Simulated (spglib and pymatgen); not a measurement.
Total pair distribution g(r) of the ideal crystal, all pairs weighted alike, broadened by a Gaussian of σ = 0.08 Å:

```
r (Å) | g(r)
      2.3 |  0.00
      2.4 | # 0.09
      2.5 | #### 0.59
      2.6 | ############### 2.30
      2.7 | ############################## 4.59
      2.8 | ################## 2.73
      2.9 | ################ 2.39
      3.0 | ############## 2.19
      3.1 | ####### 1.07
      3.2 | ########## 1.59
      3.3 | ########## 1.59
      3.4 | ####### 1.01
      3.5 | ### 0.47
      3.6 | # 0.19
      3.7 |  0.03
      3.8 |  0.02
      3.9 | ## 0.30
      4.0 | ##### 0.81
      4.1 | #### 0.55
      4.2 | ### 0.40
      4.3 | ### 0.40
      4.4 | ##### 0.74
      4.5 | ######## 1.26
      4.6 | ###### 0.89
      4.7 | #### 0.60
      4.8 | ######## 1.28
      4.9 | ############ 1.89
      5.0 | ############# 2.03
      5.1 | ############# 1.95
      5.2 | ####### 1.13
      5.3 | ######## 1.17
      5.4 | ########## 1.47
      5.5 | #### 0.55
      5.6 | ### 0.42
      5.7 | ########## 1.56
      5.8 | ############ 1.79
      5.9 | ##### 0.70
      6.0 | ## 0.27
```

Q: Which structure gives this pair distribution?
(A) Ta5Ga3, I4/mcm (No. 140), a = b = 10.2065 Å, c = 5.1070 Å, α = β = γ = 90.00°
(B) TaS2, P-3m1 (No. 164), a = b = 3.3829 Å, c = 6.1680 Å, α = β = 90.00°, γ = 120.00°
(C) TaN, P-6m2 (No. 187), a = b = 2.9399 Å, c = 2.8902 Å, α = β = 90.00°, γ = 120.00°
(D) TaS2, Fmm2 (No. 42), a = 3.3435 Å, b = 22.8620 Å, c = 5.7915 Å, α = β = γ = 90.00°

A: A, Ta5Ga3, I4/mcm (No. 140), a = b = 10.2065 Å, c = 5.1070 Å, α = β = γ = 90.00°

Other candidates: TaN, DFT-relaxed, Materials Project mp-1459; TaS2, DFT-relaxed, Materials Project mp-1411; TaS2, DFT-relaxed, Materials Project mp-1690.

Structure: Materials Project mp-568376, relaxed with DFT. (spglib and pymatgen; tolerance 0.01 Å.)
